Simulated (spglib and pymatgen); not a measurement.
Sm$_{2}$Mn$_{12}$P$_{7}$ in P-6

Space group P-6 (No. 174); a = b = 9.3243 Å, c = 3.6300 Å, α = β = 90.00°, γ = 120.00°

```csv
atom,site,symmetry,x,y,z
Sm,1e,-6..,0.6667,0.3333,0.0000
Sm,1d,-6..,0.3333,0.6667,0.5000
Mn,3k,m..,0.4255,0.0475,0.5000
Mn,3k,m..,0.1543,0.2737,0.5000
Mn,3j,m..,0.0444,0.6097,0.0000
Mn,3j,m..,0.2219,0.1008,0.0000
P,3j,m..,0.1224,0.4041,0.0000
P,1b,-6..,0.0000,0.0000,0.5000
P,3k,m..,0.4067,0.2884,0.5000
```

Q: Expand the sites to the full conventional cell.

A: 21 atoms, in fractional coordinates:

```json
[
 {"atom": "Sm", "x": "0.6667", "y": "0.3333", "z": "0.0000"},
 {"atom": "Sm", "x": "0.3333", "y": "0.6667", "z": "0.5000"},
 {"atom": "Mn", "x": "0.4255", "y": "0.0475", "z": "0.5000"},
 {"atom": "Mn", "x": "0.6220", "y": "0.5745", "z": "0.5000"},
 {"atom": "Mn", "x": "0.9525", "y": "0.3780", "z": "0.5000"},
 {"atom": "Mn", "x": "0.1194", "y": "0.8457", "z": "0.5000"},
 {"atom": "Mn", "x": "0.1543", "y": "0.2737", "z": "0.5000"},
 {"atom": "Mn", "x": "0.7263", "y": "0.8806", "z": "0.5000"},
 {"atom": "Mn", "x": "0.0444", "y": "0.6097", "z": "0.0000"},
 {"atom": "Mn", "x": "0.3903", "y": "0.4347", "z": "0.0000"},
 {"atom": "Mn", "x": "0.5653", "y": "0.9556", "z": "0.0000"},
 {"atom": "Mn", "x": "0.2219", "y": "0.1008", "z": "0.0000"},
 {"atom": "Mn", "x": "0.8789", "y": "0.7781", "z": "0.0000"},
 {"atom": "Mn", "x": "0.8992", "y": "0.1211", "z": "0.0000"},
 {"atom": "P", "x": "0.1224", "y": "0.4041", "z": "0.0000"},
 {"atom": "P", "x": "0.2817", "y": "0.8776", "z": "0.0000"},
 {"atom": "P", "x": "0.5959", "y": "0.7183", "z": "0.0000"},
 {"atom": "P", "x": "0.0000", "y": "0.0000", "z": "0.5000"},
 {"atom": "P", "x": "0.4067", "y": "0.2884", "z": "0.5000"},
 {"atom": "P", "x": "0.7116", "y": "0.1183", "z": "0.5000"},
 {"atom": "P", "x": "0.8817", "y": "0.5933", "z": "0.5000"}
]
```

Structure: Materials Project mp-1005829, relaxed with DFT. By spglib and pymatgen, symprec 0.01 Å.
